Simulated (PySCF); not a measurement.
Gas-phase reaction: GeCl₂ + Br₂ → GeBr₂ + 2 Cl

Energies from PySCF, thermal terms from the rigid-rotor harmonic-oscillator model, ideal gas at 1 bar. † marks an energy on the PBE0/def2-TZVP geometry and frequencies; other levels use their own. CCSD(T) freezes the core. Open shells (unrestricted): Cl (multiplicity 2); the rest are closed-shell singlets. Spin-orbit splitting is ignored; it lowers the true energy and changes the entropy of Cl. B3LYP is the form with VWN-RPA correlation. Br, Ge: all electrons, no relativistic terms. CCSD(T) isn't extrapolated to the basis-set limit.

```csv
level,"ΔH°(298 K), kJ"
B3LYP/def2-TZVP†,(withheld)
CCSD(T)/def2-TZVPP†,285
PBE/def2-SVP,(withheld)
PBE0/def2-TZVP,309
LDA/def2-TZVP†,(withheld)
ωB97X-V/def2-TZVP†,311
```

Question: Complete the blanks.

Answer: 
- B3LYP/def2-TZVP†, ΔH°(298 K), kJ: 295
- PBE/def2-SVP, ΔH°(298 K), kJ: 325
- LDA/def2-TZVP†, ΔH°(298 K), kJ: 402
